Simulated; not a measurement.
# Lattice dynamics of K3SBr (built on the sites of a database entry of K3BrO), part 3 of 3

How does K3SBr (built on the sites of a database entry of K3BrO) vibrate, and is this structure a minimum?

DFT PBEsol, scalar-relativistic, plane waves, PAW.

So far. Step 4 (Relaxing to small forces for the phonons): The forces vanish by symmetry and the pressure is 0.008 GPa, within the tolerances set. The cell now holds 41.09 Å³/atom. Step 5 (Modes at Γ): Before it was imposed, the acoustic sum rule was missed by 1.2e-4 eV/Å² and the charge sum rule by 0.0010 e. Small misses are needed for a sound result but don't prove that mesh and cutoff are converged. The relaxed cell has a = 5.901 Å (conventional setting).

The structure was built from a prototype and need not be the compound's stable phase.

### Step 6. The dispersion

Stability and thermal properties need the whole zone. Linear response on a 2×2×2 q mesh gives force constants as far as a supercell of that size would, and the tensors from the zone-centre run are typed in so that the long-range dipole term is interpolated apart.

input.yaml reads:

```yaml
crystal:
  lattice:
    - [5.9008926545, 0.0, 0.0]
    - [0.0, 5.9008926545, 0.0]
    - [0.0, 0.0, 5.9008926545]
  atoms:
    - { symbol: K, position: [0.0, 0.0, 0.5] }
    - { symbol: K, position: [0.0, 0.5, 0.0] }
    - { symbol: K, position: [0.5, 0.0, 0.0] }
    - { symbol: Br, position: [0.5, 0.5, 0.5] }
    - { symbol: S, position: [0.0, 0.0, 0.0] }
kpoints:
  mp_grid: { grid: [4, 4, 4] }
hamiltonian:
  xc: pbesol
scf:
  occupations: { method: fixed }
output:
  eigenvalues: true
phonons:
  method: dfpt
  qmesh: [2, 2, 2]
  temperatures: { t_max: 1000, t_step: 50 }
  qpath:
    path:
      - [[0.0, 0.0, 0.0], [0.0, 0.5, 0.0], [0.5, 0.5, 0.0], [0.0, 0.0, 0.0], [0.5, 0.5, 0.5], [0.0, 0.5, 0.0]]
      - [[0.5, 0.5, 0.5], [0.5, 0.5, 0.0]]
    npoints: 10
  non_analytic_term:
    high_frequency_dielectric_tensor: [[2.7269, 0.0, 0.0], [0.0, 2.7269, 0.0], [0.0, 0.0, 2.7269]]
    born_effective_charges:
      - { species: K, tensor: [[1.0038, 0.0, 0.0], [0.0, 1.0038, 0.0], [0.0, 0.0, 1.277]] }
      - { species: K, tensor: [[1.0038, 0.0, 0.0], [0.0, 1.277, 0.0], [0.0, 0.0, 1.0038]] }
      - { species: K, tensor: [[1.277, 0.0, 0.0], [0.0, 1.0038, 0.0], [0.0, 0.0, 1.0038]] }
      - { species: Br, tensor: [[-1.3179, 0.0, 0.0], [0.0, -1.3179, 0.0], [0.0, 0.0, -1.3179]] }
      - { species: S, tensor: [[-1.9668, 0.0, 0.0], [0.0, -1.9668, 0.0], [0.0, 0.0, -1.9668]] }
    source: "zone-centre run at this cell"
```

Command:

```console
dft run input.yaml --threads 8 --pin off --max-ram 14336MiB --backend cpu --events-out ev --progress --plain --runs-dir out
```

Numbers of over 12 decimals in the logs are rounded to 6 here.

Log:

```text
[...]
Crystal: 5 atoms, lattice volume = 205.472 Å³
Basis set: ecut = 420 eV, 3959 PW (Γ), exchange–correlation on 80×80×80 points (8 copies of the dense FFT grid, shifted against one another)
Bands: 25, of which v1, the nominal top of the filled ones, is band 20 counted from 1 (19 counted from 0)
Symmetry: 48 space group operations
k-points: 10 of 64
[...]
SCF iter   1: F=—  HF=-8175.438352 eV  |F-HF|=—  |Δ(HF+E_count)|=         —  Δρ=2.37e-3  dr2=2.48e-2  ethr=1.77e-3  ⟨swp⟩=5.1  Hψ=1076  notcnv=0  defer=22
[...]
SCF iter   9: F=-8175.429697 eV  HF=-8175.429697 eV  |F-HF|=3.64e-12  |Δ(HF+E_count)|=  7.55e-10  Δρ=4.17e-8  dr2=4.73e-12  ethr=1.00e-12  ⟨swp⟩=12.2  Hψ=1953  notcnv=0
SCF 1 converged in 9 iterations: F = -8175.429697 eV  dr2 = 4.73e-12
[...]
NSCF: frozen V_eff on 10 k-points
[...]
DFPT response loops at q = (0, 0, 0) (fractional): preconditioner auto → Resta (q_TF=auto, 2.077 Å⁻¹)  ε∞=5.9 (no band partly filled); β = 1.00, the filter's whole step (`scf.mixing.beta` (0.50) is not read by the response loops at its default; to damp them type it under 1.00, their step now; it binds the ground state too); Broyden in place of MSR1
[...]
SCF converged after 9 iterations
Free energy (F): -8175.429697 eV
[...]
Internal energy: -8175.429697 eV  (E = F + TS)
E sigma→0 (E₀):  -8175.429697 eV
Fermi energy:    1.807264 eV
[...]
--- Band table (eV; the first three rows and the last of 10) ---
  k-point 0: bands = [... 16 lower, -0.0467, 1.8073, 1.8073, 1.8073, 3.5138, 5.7067, 5.7067, 6.5403, ... 1 higher]
  k-point 1: bands = [... 16 lower, -0.0476, 1.3665, 1.7559, 1.7559, 4.0684, 5.8735, 6.0039, 6.7034, ... 1 higher]
  k-point 2: bands = [... 16 lower, -0.0484, 1.0031, 1.7066, 1.7066, 4.9366, 5.4884, 6.4611, 6.9427, ... 1 higher]
  k-point 9: bands = [... 16 lower, -0.1471, 0.9070, 0.9070, 0.9070, 6.4297, 6.5257, 6.5257, 6.5257, ... 1 higher]
--- Phonons (Γ-DFPT): 4 representative perturbations + reference (Σ response iterations 12) ---
  ASR residual: 9.324e-5 → 0.000e0 eV/Å²; symmetrization residual: 3.785e-6 eV/Å²
  ASR residual per site (eV/Å²): 3.13e-5 3.13e-5 3.13e-5 9.32e-5 9.14e-5
[...]
--- Phonons (arbitrary-q DFPT): 4 irreducible q on the 2×2×2 mesh ---
  q = [0.0000, 0.0000, 0.0000] (star 1, of the zone-centre solve; hermiticity 1.67e-6, symmetrization 8.77e-13): -50.90 -50.90 -50.90 -32.37 -32.37 -32.37 -0.00 -0.00 0.00 88.35 88.35 88.35 241.94 241.94 241.94
  q = [0.0000, 0.0000, -0.5000] (star 3, 9 solved perturbations in 216 linear systems a pass and spin channel, the states on 27 of 64 k-point pairs; hermiticity 1.68e-6, symmetrization 6.90e-7): -46.13 -46.13 -31.21 -31.21 -17.61 37.07 37.07 37.32 70.02 79.07 79.07 193.10 216.86 242.12 242.12
[...]
sum rule: each row above includes the acoustic sum rule's correction from the zone centre's row sums; it moved no ω² by more than (0.88 cm⁻¹)²
  mesh force constants: q→R imaginary residual 4.04e-18; ASR residual 9.324e-5 → 0.000e0 eV/Å²; symmetrization residual 2.442e-15 eV/Å²
  interpolated dispersion: 63 rows × 15 modes
  density of states and harmonic sums: on the 12×12×12 q-mesh, interpolated from the force constants of a 2×2×2 supercell (with the dipole–dipole term of supplied tensors)
  largest difference from the sums on the solved wave vectors: F 1.62e-1 eV, S 2.17e-4 and C_V 5.49e-5 eV/K
  zero-point energy: 0.079822 eV/cell   skipped modes (ω ≤ 0): 456, of them read as no rigid motion or as one in doubt: 453 (5.361e0 modes/cell left out, lowest -59.21 cm⁻¹)   left out of the sums: 3.57e-1 of the cell's modes: C_V's classical limit lies that fraction below 3 k_B per atom; for a crystal, a wire or a layer, F and S can be off by more, and a phonons.interpolated_qmesh denser along its periods is the remedy for the sampling
```

Elapsed: 40 s, on 8 threads of Arm Neoverse V2, shared host; peak memory 1 GiB.

Numbers from this step:

| Item | Value |
| --- | --- |
| sum-rule residual before enforcement | 9.32e-5 eV/Å² |
| lowest frequency on the path | -59.21 cm⁻¹ |
| highest frequency on the path or at a solved wavevector | 269.6 cm⁻¹ |
| lowest optical zone-centre mode | -50.9 cm⁻¹ |
| lowest mode on the q mesh (acoustic modes at Γ apart) | -59.21 cm⁻¹ |

Frequencies (cm⁻¹) solved at each irreducible wavevector; negative means imaginary. Frequencies by wavevector, by row:

| q in reciprocal lattice units | star | mode 1 | mode 2 | mode 3 | mode 4 | mode 13 | mode 14 | mode 15 |
| --- | --- | --- | --- | --- | --- | --- | --- | --- |
| 0 0 0 | 1 | -50.9 | -50.9 | -50.9 | -32.4 | 241.9 | 241.9 | 241.9 |
| 0 0 -0.5 | 3 | -46.1 | -46.1 | -31.2 | -31.2 | 216.9 | 242.1 | 242.1 |
| 0 -0.5 -0.5 | 3 | -58.9 | -52.5 | -52.5 | -24.5 | 206.1 | 206.1 | 242.3 |
| -0.5 -0.5 -0.5 | 1 | -59.2 | -59.2 | -59.2 | -49.9 | 205.9 | 205.9 | 211.1 |

Interpolated from a 2×2×2 q mesh, with the LO-TO term (at Γ the limit along the path; where Γ stands inside the path, tables give the limit on arrival). Phonon branches along the path, in cm⁻¹:

| point | branch 1 | branch 2 | branch 3 | branch 4 | branch 12 | branch 13 | branch 14 | branch 15 |
| --- | --- | --- | --- | --- | --- | --- | --- | --- |
| Γ | -51 | -51 | -32 | -32 | 101 | 242 | 242 | 270 |
| halfway | -49 | -49 | -30 | -30 | 135 | 242 | 242 | 254 |
| X | -46 | -46 | -31 | -31 | 193 | 217 | 242 | 242 |
| halfway | -55 | -43 | -43 | -40 | 188 | 211 | 237 | 242 |
| M | -59 | -52 | -52 | -24 | 205 | 206 | 206 | 242 |
| halfway | -54 | -45 | -43 | -31 | 136 | 228 | 242 | 252 |
| Γ | -51 | -51 | -32 | -32 | 101 | 242 | 242 | 270 |
| halfway | -51 | -51 | -49 | -35 | 138 | 228 | 228 | 252 |
| R | -59 | -59 | -59 | -50 | 206 | 206 | 206 | 211 |
| halfway | -54 | -52 | -44 | -44 | 186 | 208 | 229 | 242 |
| X | -46 | -46 | -31 | -31 | 193 | 217 | 242 | 242 |
| jump to R | -59 | -59 | -59 | -50 | 206 | 206 | 206 | 211 |
| halfway | -59 | -54 | -54 | -44 | 199 | 206 | 206 | 236 |
| M | -59 | -52 | -52 | -24 | 205 | 206 | 206 | 242 |

Tetrahedra on a 12×12×12 mesh, mean over bins of 5 cm-1. Interpolated from a 2×2×2 q mesh. The phonon density of states by wavenumber; read off at these points:

wavenumber (cm⁻¹), phonon density of states (1/cm⁻¹/cell) and a bar:
```
      -58      0.090 ############
      -48      0.231 ##############################
      -38      0.122 ################
      -28      0.129 #################
      -22      0.032 ####
      -12      0.008 #
       -2      0.006 #
        8      0.009 #
       22      0.049 ######
       32      0.029 ####
       42      0.040 #####
       52      0.061 ########
       68      0.055 #######
       78      0.082 ###########
       82      0.107 ##############
       88      0.060 ########
       98      0.026 ###
      112      0.021 ###
      122      0.022 ###
      132      0.022 ###
      142      0.020 ###
      158      0.024 ###
      168      0.025 ###
      178      0.023 ###
      188      0.027 ####
      202      0.000 
      212      0.051 #######
      222      0.047 ######
      232      0.057 #######
      242      0.142 ##################
      248      0.038 #####
      258      0.014 ##
      268      0.003
```

The partial phonon density of states has structure finer than the step of the table below, so its rows give means over 10 cm⁻¹, whole bins alone (the curve runs from -68.6 to 284 cm⁻¹). Peaks (cm⁻¹: height): Br -48.6: 0.0952, 22.4: 0.0259; K -50.9: 0.134, -28.7: 0.111, 77.9: 0.0704, 120.1: 0.0338, 149.0: 0.0278, 182.3: 0.0437, 242.3: 0.0627; S 91.3: 0.0254, 120.1: 0.0249, 155.7: 0.0138, 182.3: 0.0137, 211.2: 0.0495, 242.3: 0.0645.

Phonopy on the run's constants, 9x9x9 mesh, Gaussian sigma 2.5 cm-1. Interpolated from a 2×2×2 q mesh. The partial phonon density of states by wavenumber; means over each step; values in 1/cm⁻¹/cell:

| wavenumber (cm⁻¹) | Br | K | S |
| --- | --- | --- | --- |
| -60 | 0.00649 | 0.0460 | 5.5e-6 |
| -50 | 0.0733 | 0.121 | 8.2e-5 |
| -40 | 0.0566 | 0.0782 | 1.3e-4 |
| -30 | 0.0259 | 0.0870 | 8.3e-4 |
| -20 | 0.00758 | 0.0228 | 2.1e-4 |
| -10 | 0.00281 | 0.00366 | 1.6e-5 |
| 0 | 0.00212 | 0.00171 | 7.6e-5 |
| 10 | 0.00613 | 0.00558 | 4.4e-4 |
| 20 | 0.0184 | 0.0141 | 0.00112 |
| 30 | 0.0180 | 0.0155 | 0.00112 |
| 40 | 0.0200 | 0.0164 | 0.00122 |
| 50 | 0.0208 | 0.0309 | 0.00157 |
| 60 | 0.0179 | 0.0400 | 0.00151 |
| 70 | 0.0104 | 0.0507 | 0.00364 |
| 80 | 0.00822 | 0.0649 | 0.0111 |
| 90 | 0.00258 | 0.0396 | 0.0211 |
| 100 | 8.6e-4 | 0.0102 | 0.00718 |
| 110 | 6.4e-5 | 0.00583 | 0.00358 |
| 120 | 7.4e-4 | 0.0261 | 0.0191 |
| 130 | 1.2e-4 | 0.00851 | 0.00534 |
| 140 | 4.4e-5 | 0.00495 | 0.00234 |
| 150 | 2.4e-4 | 0.0240 | 0.0120 |
| 160 | 1.1e-4 | 0.0170 | 0.00916 |
| 170 | 1.5e-5 | 0.00980 | 0.00120 |
| 180 | 8.2e-5 | 0.0245 | 0.00781 |
| 190 | 5.3e-5 | 0.0126 | 0.00658 |
| 200 | 6.6e-6 | 7.3e-4 | 0.00258 |
| 210 | 1.3e-4 | 0.00677 | 0.0373 |
| 220 | 7.7e-5 | 0.0138 | 0.0313 |
| 230 | 5.4e-5 | 0.0237 | 0.0308 |
| 240 | 8.4e-5 | 0.0499 | 0.0526 |
| 250 | 9.1e-5 | 0.0176 | 0.0188 |
| 260 | 5.0e-5 | 0.00559 | 0.00681 |
| 270 | 8.7e-6 | 0.00108 | 0.00136 |

Symmetry leaves 4 wavevectors to solve. The lowest mode among them, the acoustic zeros apart, lies at q = (-0.5, -0.5, -0.5) and is imaginary, 59.2i cm⁻¹, so the energy falls along it.

### Step 7. Another isotope, element Br, natural mass 79.904 amu

An isotope changes the mass and not the force constants, so no new electronic calculation is needed; the shifts show which modes move this element.

The same force constants with the mass of Br changed from 79.904 to 80.916 u (phonopy, no LO-TO term). Both lists are sorted by frequency; levels can cross, so a row need not hold one and the same mode. Modes under 3 cm⁻¹ are left out. Isotope shifts, by row, the first 40 of 57 rows:

| q | rank | natural mass (cm⁻¹) | changed mass (cm⁻¹) |
| --- | --- | --- | --- |
| 0 0 0 | 1 | -50.9 | -50.73 |
| 0 0 0 | 2 | -50.9 | -50.73 |
| 0 0 0 | 3 | -50.9 | -50.73 |
| 0 0 0 | 4 | -32.37 | -32.37 |
| 0 0 0 | 5 | -32.37 | -32.37 |
| 0 0 0 | 6 | -32.37 | -32.37 |
| 0 0 0 | 10 | 88.35 | 88.29 |
| 0 0 0 | 11 | 88.35 | 88.29 |
| 0 0 0 | 12 | 88.35 | 88.29 |
| 0 0 0 | 13 | 241.9 | 241.9 |
| 0 0 0 | 14 | 241.9 | 241.9 |
| 0 0 0 | 15 | 241.9 | 241.9 |
| 0 0 -0.5 | 1 | -46.13 | -45.97 |
| 0 0 -0.5 | 2 | -46.13 | -45.97 |
| 0 0 -0.5 | 3 | -31.21 | -31.21 |
| 0 0 -0.5 | 4 | -31.21 | -31.21 |
| 0 0 -0.5 | 5 | -17.61 | -17.61 |
| 0 0 -0.5 | 6 | 37.07 | 36.96 |
| 0 0 -0.5 | 7 | 37.07 | 36.96 |
| 0 0 -0.5 | 8 | 37.32 | 37.09 |
| 0 0 -0.5 | 9 | 70.02 | 70.02 |
| 0 0 -0.5 | 10 | 79.07 | 79.07 |
| 0 0 -0.5 | 11 | 79.07 | 79.07 |
| 0 0 -0.5 | 12 | 193.1 | 193.1 |
| 0 0 -0.5 | 13 | 216.9 | 216.9 |
| 0 0 -0.5 | 14 | 242.1 | 242.1 |
| 0 0 -0.5 | 15 | 242.1 | 242.1 |
| 0 -0.5 -0.5 | 1 | -58.92 | -58.92 |
| 0 -0.5 -0.5 | 2 | -52.51 | -52.33 |
| 0 -0.5 -0.5 | 3 | -52.51 | -52.33 |
| 0 -0.5 -0.5 | 4 | -24.46 | -24.31 |
| 0 -0.5 -0.5 | 5 | -7.58 | -7.58 |
| 0 -0.5 -0.5 | 6 | -7.58 | -7.58 |
| 0 -0.5 -0.5 | 7 | 56.26 | 56.09 |
| 0 -0.5 -0.5 | 8 | 56.26 | 56.09 |
| 0 -0.5 -0.5 | 9 | 72.43 | 72.43 |
| 0 -0.5 -0.5 | 10 | 90.25 | 90.25 |
| 0 -0.5 -0.5 | 11 | 170.5 | 170.5 |
| 0 -0.5 -0.5 | 12 | 204.6 | 204.6 |
| 0 -0.5 -0.5 | 13 | 206.1 | 206.1 |

A mode of this element alone would shift by -0.63 %. The highest zone-centre frequency without the field goes from 241.9 to 241.9 cm⁻¹ (+0.0 %).

### Step 8. Another isotope, element K, natural mass 39.0983 amu

The same for K, from 39.10 to 40.96 u.

A mode of this element alone would shift by -2.30 %. The highest zone-centre frequency without the field goes from 241.9 to 239.2 cm⁻¹ (-1.1 %).

### Step 9. Another isotope, element S, natural mass 32.06 amu

The same for S, from 32.06 to 33.97 u.

The same force constants with the mass of S changed from 32.060 to 33.968 u (phonopy, no LO-TO term). Both lists are sorted by frequency; levels can cross, so a row need not hold one and the same mode. Modes under 3 cm⁻¹ are left out. Isotope shifts, by row, the first 40 of 57 rows:

| q | rank | natural mass (cm⁻¹) | changed mass (cm⁻¹) |
| --- | --- | --- | --- |
| 0 0 0 | 1 | -50.9 | -50.9 |
| 0 0 0 | 2 | -50.9 | -50.9 |
| 0 0 0 | 3 | -50.9 | -50.9 |
| 0 0 0 | 4 | -32.37 | -32.37 |
| 0 0 0 | 5 | -32.37 | -32.37 |
| 0 0 0 | 6 | -32.37 | -32.37 |
| 0 0 0 | 10 | 88.35 | 87.43 |
| 0 0 0 | 11 | 88.35 | 87.43 |
| 0 0 0 | 12 | 88.35 | 87.43 |
| 0 0 0 | 13 | 241.9 | 238.5 |
| 0 0 0 | 14 | 241.9 | 238.5 |
| 0 0 0 | 15 | 241.9 | 238.5 |
| 0 0 -0.5 | 1 | -46.13 | -46.13 |
| 0 0 -0.5 | 2 | -46.13 | -46.13 |
| 0 0 -0.5 | 3 | -31.21 | -31.17 |
| 0 0 -0.5 | 4 | -31.21 | -31.17 |
| 0 0 -0.5 | 5 | -17.61 | -17.61 |
| 0 0 -0.5 | 6 | 37.07 | 37.07 |
| 0 0 -0.5 | 7 | 37.07 | 37.07 |
| 0 0 -0.5 | 8 | 37.32 | 37.32 |
| 0 0 -0.5 | 9 | 70.02 | 69.98 |
| 0 0 -0.5 | 10 | 79.07 | 78.04 |
| 0 0 -0.5 | 11 | 79.07 | 78.04 |
| 0 0 -0.5 | 12 | 193.1 | 193.1 |
| 0 0 -0.5 | 13 | 216.9 | 210.8 |
| 0 0 -0.5 | 14 | 242.1 | 238.7 |
| 0 0 -0.5 | 15 | 242.1 | 238.7 |
| 0 -0.5 -0.5 | 1 | -58.92 | -58.92 |
| 0 -0.5 -0.5 | 2 | -52.51 | -52.5 |
| 0 -0.5 -0.5 | 3 | -52.51 | -52.5 |
| 0 -0.5 -0.5 | 4 | -24.46 | -24.46 |
| 0 -0.5 -0.5 | 5 | -7.58 | -7.58 |
| 0 -0.5 -0.5 | 6 | -7.58 | -7.58 |
| 0 -0.5 -0.5 | 7 | 56.26 | 56.25 |
| 0 -0.5 -0.5 | 8 | 56.26 | 56.25 |
| 0 -0.5 -0.5 | 9 | 72.43 | 71.4 |
| 0 -0.5 -0.5 | 10 | 90.25 | 90.25 |
| 0 -0.5 -0.5 | 11 | 170.5 | 170.5 |
| 0 -0.5 -0.5 | 12 | 204.6 | 200.2 |
| 0 -0.5 -0.5 | 13 | 206.1 | 200.2 |

A mode of this element alone would shift by -2.85 %. The highest zone-centre frequency without the field goes from 241.9 to 238.5 cm⁻¹ (-1.4 %).

### Step 10. What came out

```
space group after relaxation (within 0.01 Å)            : Pm-3m
volume per atom                                         : 41.1 Å³
gap on the k-mesh                                       : 1.71 eV
highest optical mode at the zone centre (no LO-TO term) : 242 cm⁻¹
top of the zone-centre spectrum with the field          : 270 cm⁻¹
lowest optical zone-centre mode                         : -50.9 cm⁻¹
mean high-frequency dielectric constant                 : 2.73
largest Born charge (third of the trace)                : -1.97 e
lowest mode on the q mesh (acoustic modes at Γ apart)   : -59.2 cm⁻¹
highest frequency on the path or at a solved wavevector : 270 cm⁻¹
imaginary modes on the 2×2×2 q mesh                     : yes
```

**Reading.** Modes are clearly imaginary (beyond 10i cm⁻¹) at 4 of the 4 irreducible wavevectors, most at q = (-0.5, -0.5, -0.5) (59.2i cm⁻¹), so this structure is not a minimum of the energy. Without the field, the optical modes at Γ span -51 to 242 cm⁻¹ (negative means imaginary). With the macroscopic field of the longitudinal modes the top of the zone-centre spectrum lies at 270 cm⁻¹, against 242 cm⁻¹ without it. Among the real modes, the strongest infrared line is at 242 cm⁻¹. The starting cell was built on a prototype and not taken from a measurement, so the phase need not exist. These are harmonic frequencies at zero temperature: anharmonic shifts, linewidths and thermal expansion are left out.

[Logs are printed without paths, hosts, clocks, repeated set-up lines and the standing remarks that a program may print on its own settings, such as how far it seeks lower states.]

[Hosts, paths, dates, database ids (printed as entryN), source tags and the programs' standing remarks are cut or masked in the printed files.]
